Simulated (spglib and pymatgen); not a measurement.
Space group I4/m (No. 87); a = b = 5.7205 Å, c = 8.3457 Å, α = β = γ = 90.00°

| atom | site | symmetry | x | y | z |
|---|---|---|---|---|---|
| Sr | 4d | -4.. | 0.0000 | 0.5000 | 0.2500 |
| Cd | 2b | 4/m.. | 0.0000 | 0.0000 | 0.5000 |
| W | 2a | 4/m.. | 0.0000 | 0.0000 | 0.0000 |
| O | 8h | m.. | 0.2930 | 0.1633 | 0.0000 |
| O | 4e | 4.. | 0.0000 | 0.0000 | 0.2306 |

### Question
Which tensor components does the point group allow?

### Answer
Point group: 4/m
Centre of inversion: yes
Chiral (Sohncke) group: no
Spontaneous polarisation: forbidden
Dielectric tensor: 2 independent; non-zero ε11, ε22, ε33
Piezoelectric tensor: all zero
Elastic tensor: 7 independent; non-zero C11, C12, C13, C16, C22, C23, C26, C33, C44, C55, C66

(Cartesian frame: a along x, b in the xy plane; Voigt indices.)

Structure: Materials Project mp-18757, relaxed with DFT. (spglib and pymatgen; tolerance 0.01 Å.)
